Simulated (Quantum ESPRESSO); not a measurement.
Output of a Quantum ESPRESSO run (abridged):

```
     G-vector sticks info
     --------------------
     sticks:   dense  smooth     PW     G-vecs:    dense   smooth      PW
     Sum        1153     925    277                29279    20863    3431

     bravais-lattice index     =            1
     lattice parameter (alat)  =       8.4974  a.u.
     unit-cell volume          =     613.5533 (a.u.)^3
     number of atoms/cell      =            4
     number of atomic types    =            2
     number of electrons       =        49.00
     number of Kohn-Sham states=           30
     kinetic-energy cutoff     =      40.0000  Ry
     charge density cutoff     =     200.0000  Ry
     scf convergence threshold =      1.0E-09
     mixing beta               =       0.7000
     number of iterations used =            8  plain     mixing
     Exchange-correlation= SLA  PW   PSX  PSC
                           (   1   4  10   8   0   0   0)

     crystal axes: (cart. coord. in units of alat)
               a(1) = (   1.000000   0.000000   0.000000 )
               a(2) = (   0.000000   1.000000   0.000000 )
               a(3) = (   0.000000   0.000000   1.000000 )

     reciprocal axes: (cart. coord. in units 2 pi/alat)
               b(1) = (  1.000000  0.000000  0.000000 )
               b(2) = (  0.000000  1.000000  0.000000 )
               b(3) = (  0.000000  0.000000  1.000000 )

     ./cd_pbesol_v1.uspp.F.UPF
     Pseudo is Ultrasoft + core correction, Zval = 12.0
     Using radial grid of  889 points,  6 beta functions with:
     Q(r) pseudized with  6 coefficients,  rinner =    1.000   1.000   1.000
                                                       1.000   1.000

     ./in_pbesol_v1.4.uspp.F.UPF
     Pseudo is Ultrasoft + core correction, Zval = 13.0
     Using radial grid of  889 points,  6 beta functions with:
     Q(r) pseudized with  6 coefficients,  rinner =    1.400   1.400   1.400
                                                       1.400   1.400

     atomic species   valence    mass     pseudopotential
     Cd               12.00   112.41400     Cd( 1.00)
     In               13.00   114.81800     In( 1.00)

     48 Sym. Ops., with inversion, found

   Cartesian axes

     site n.     atom                  positions (alat units)
         1        Cd     tau(   1) = (   0.5000000   0.5000000   0.0000000  )
         2        Cd     tau(   2) = (   0.0000000   0.5000000   0.5000000  )
         3        Cd     tau(   3) = (   0.5000000   0.0000000   0.5000000  )
         4        In     tau(   4) = (   0.0000000   0.0000000   0.0000000  )

     number of k points=    56  Fermi-Dirac smearing, width (Ry)=  0.0073
                       cart. coord. in units 2pi/alat
        k(    1) = (   0.0000000   0.0000000   0.0000000), wk =   0.0020000
        k(    2) = (   0.0000000   0.0000000   0.1000000), wk =   0.0120000
        k(    3) = (   0.0000000   0.0000000   0.2000000), wk =   0.0120000
   [... 53 lines left out ...]

     Dense  grid:    29279 G-vectors     FFT dimensions: (  40,  40,  40)

     Smooth grid:    20863 G-vectors     FFT dimensions: (  36,  36,  36)

     Initial potential from superposition of free atoms

     starting charge      45.9999, renormalised to      49.0000

     negative rho (up, down):  6.215E-02 0.000E+00

     Self-consistent Calculation

     iteration #  1     ecut=    40.00 Ry     beta= 0.70
     Davidson diagonalization with overlap
     ethr =  1.00E-02,  avg # of iterations =  2.2

     negative rho (up, down):  5.470E-02 0.000E+00

     total energy              =    -475.69268863 Ry
     estimated scf accuracy    <       2.28288933 Ry

     iteration #  2     ecut=    40.00 Ry     beta= 0.70
     Davidson diagonalization with overlap
     ethr =  4.66E-03,  avg # of iterations =  2.0

     negative rho (up, down):  5.869E-02 0.000E+00

     total energy              =    -476.51736206 Ry
     estimated scf accuracy    <       0.68110684 Ry

     iteration #  3     ecut=    40.00 Ry     beta= 0.70
     Davidson diagonalization with overlap
     ethr =  1.39E-03,  avg # of iterations =  2.0

     negative rho (up, down):  5.923E-02 0.000E+00

     total energy              =    -476.62935924 Ry
     estimated scf accuracy    <       0.00631370 Ry

   [... 5 blocks of this kind left out ...]

     iteration #  9     ecut=    40.00 Ry     beta= 0.70
     Davidson diagonalization with overlap
     ethr =  4.49E-11,  avg # of iterations =  7.5

     negative rho (up, down):  5.927E-02 0.000E+00

     total energy              =    -476.63265589 Ry
     estimated scf accuracy    <          1.2E-09 Ry

     iteration # 10     ecut=    40.00 Ry     beta= 0.70
     Davidson diagonalization with overlap
     ethr =  2.53E-12,  avg # of iterations =  4.6

     negative rho (up, down):  5.927E-02 0.000E+00

     End of self-consistent calculation

          k = 0.0000 0.0000 0.0000 (  2601 PWs)   bands (ev):

    -3.5069  -3.5069  -3.4914  -3.4914  -3.4914   1.4680   1.7188   1.7188
     1.7188   1.9554   1.9554   1.9615   2.4272   2.4272   2.4272   2.6460
     2.6460   2.8204   2.9400   2.9400   2.9400   9.7297   9.7297   9.7297
    10.7167  11.9148  11.9148  16.6635  16.6636  16.6637

          k = 0.0000 0.0000 0.1000 (  2597 PWs)   bands (ev):

    -3.5057  -3.5031  -3.4909  -3.4905  -3.4905   1.4989   1.7236   1.7382
     1.7382   1.9551   1.9754   2.0363   2.4170   2.4170   2.4211   2.6283
     2.6456   2.8047   2.9012   2.9012   2.9401   8.7701   9.8555   9.8555
    11.0362  11.9589  12.7244  16.3217  16.4277  16.4278

   [... 54 blocks of this kind left out ...]

     the Fermi energy is    11.0667 ev

!    total energy              =    -476.63265589 Ry
     estimated scf accuracy    <          2.9E-11 Ry
     smearing contrib. (-TS)   =      -0.00346544 Ry
     internal energy E=F+TS    =    -476.62919045 Ry

     The total energy is F=E-TS. E is the sum of the following terms:
     one-electron contribution =     -91.13577186 Ry
     hartree contribution      =      93.04642468 Ry
     xc contribution           =    -154.46812078 Ry
     ewald contribution        =    -324.07172249 Ry

     convergence has been achieved in  10 iterations

     negative rho (up, down):  5.927E-02 0.000E+00

     Forces acting on atoms (cartesian axes, Ry/au):

     atom    1 type  1   force =     0.00000000    0.00000000    0.00000000
   [... zero for the other atoms too ...]

     Total force =     0.000000     Total SCF correction =     0.000000

     negative rho (up, down):  5.927E-02 0.000E+00
          total   stress  (Ry/bohr**3)                   (kbar)     P=      -20.82
  -0.00014151   0.00000000   0.00000000          -20.82        0.00        0.00
   0.00000000  -0.00014151   0.00000000            0.00      -20.82        0.00
   0.00000000   0.00000000  -0.00014151            0.00        0.00      -20.82

   JOB DONE.
```

Q: Write an input that gives this output.

A: Other spellings and defaults could give the same log, and not every line can be read from it. The input that was run (DFT, PBEsol, plane waves, GBRV 1.5 ultrasoft (PBESOL) pseudopotentials):

```fortran
&CONTROL
 calculation = 'scf'
 prefix = 'cd3in'
 outdir = './tmp/'
 pseudo_dir = './'
 tprnfor = .true.
 tstress = .true.
/
&SYSTEM
 ibrav = 1
 celldm(1) = 8.4973613893
 nat = 4
 ntyp = 2
 ecutwfc = 40
 ecutrho = 200
 occupations = 'smearing'
 smearing = 'fd'
 degauss = 0.0073499
/
&ELECTRONS
 conv_thr = 1.0d-9
 mixing_beta = 0.7
/
ATOMIC_SPECIES
Cd   112.4140  cd_pbesol_v1.uspp.F.UPF
In   114.8180  in_pbesol_v1.4.uspp.F.UPF
ATOMIC_POSITIONS {crystal}
Cd    0.5000000000    0.5000000000    0.0000000000
Cd    0.0000000000    0.5000000000    0.5000000000
Cd    0.5000000000    0.0000000000    0.5000000000
In    0.0000000000    0.0000000000    0.0000000000
K_POINTS {automatic}
10 10 10  0 0 0
```

The starting cell comes from a database of computed structures (which also holds hypothetical and non-ambient phases and stackings), without a prior relaxation at this level.
